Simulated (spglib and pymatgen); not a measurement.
## Nb$_{4}$CoSi structure problem

This cell was written in a non-standard basis with a shifted origin.

```
CELL_PARAMETERS angstrom
      6.22851     6.22851     5.02323
      0.00000    -6.22851     0.00000
      6.22851     6.22851     0.00000
ATOMIC_POSITIONS crystal
  Co 0.80879 0.93429 0.31392
  Co 0.30879 0.93429 0.81392
  Nb 0.55879 0.75340 0.71637
  Nb 0.05879 0.44850 0.91147
  Nb 0.55879 0.11518 0.41147
  Nb 0.55879 0.44850 0.23058
  Nb 0.05879 0.11518 0.39726
  Nb 0.05879 0.75340 0.73058
  Nb 0.55879 0.42008 0.89726
  Nb 0.05879 0.42008 0.21637
  Si 0.30879 0.93429 0.31392
  Si 0.80879 0.93429 0.81392
```

Question: Determine the space group and list the independent atoms.

Answer: Tetragonal, point group 4/mmm, Pearson symbol tP12; the primitive cell holds 12 atoms. Sites, in one of the equivalent choices of origin:

Space group P4/mcc (No. 124); a = 6.229 Å, b = 6.229 Å, c = 5.023 Å, α = 90.00°, β = 90.00°, γ = 90.00°

```
atom  site  symmetry       x       y       z
----  ----  --------  ------  ------  ------
Nb      8m       m..  0.1525  0.3333  0.0000
Co      2a       422  0.0000  0.0000  0.2500
Si      2c       422  0.5000  0.5000  0.2500
```

Coordinates from mp-10003 of the Materials Project (computed, not measured). Worked out with spglib and pymatgen to 0.01 Å.
